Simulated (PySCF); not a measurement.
Gas-phase reaction: C2Cl4 + 2 Cl2 ⇌ 2 CCl4

Computed with PySCF (xtb for GFN2) and rigid-rotor harmonic-oscillator thermochemistry at 1 bar. The comparison is the NASA 1993 polynomial table, which mixes measured and estimated data. † marks an energy on the PBE0/def2-TZVP geometry and frequencies; other levels use their own. MP2 and CCSD(T) freeze the core. 6-31G* has spherical d functions here. All species are closed-shell singlets. B3LYP is the form with VWN-RPA correlation. MP2 isn't extrapolated to the basis-set limit; its ΔH°(298 K) is -222.0 kJ in def2-SVP and -199.7 kJ in def2-TZVPP. CCSD(T) isn't extrapolated to the basis-set limit; its ΔH°(298 K) is -189.5 kJ in def2-SVP and -169.9 kJ in def2-TZVPP. The harmonic model lacks anharmonicity and excited electronic states, which grow with temperature; levels with a mode under 35 cm⁻¹ are left out. Soft modes under 120 cm⁻¹ make the harmonic entropy rough for C2Cl4. The table's entry may be an old estimate for C2Cl4 (not checked at source).

```csv
level,"ΔH°(298 K), kJ",minus table,"ΔG°(1400 K), kJ"
table,-179.4,-,45.7
B3LYP/6-31G*,-159.8,19.6,65.0
BLYP/def2-TZVP†,-111.4,68.0,112.2
CCSD(T)/def2-SVP†,-189.5,-10.1,34.2
GFN2-xTB,-83.7,95.7,131.7
M06-2X/def2-TZVP†,-161.5,17.9,62.1
MP2/def2-TZVPP†,-199.7,-20.3,23.9
PBE/def2-SVP,-186.8,-7.4,38.0
PBE0/def2-QZVP†,-155.1,24.3,68.5
PBE0/def2-SVP†,-198.5,-19.1,25.2
PBE0/def2-TZVP,-160.9,18.5,62.7
```
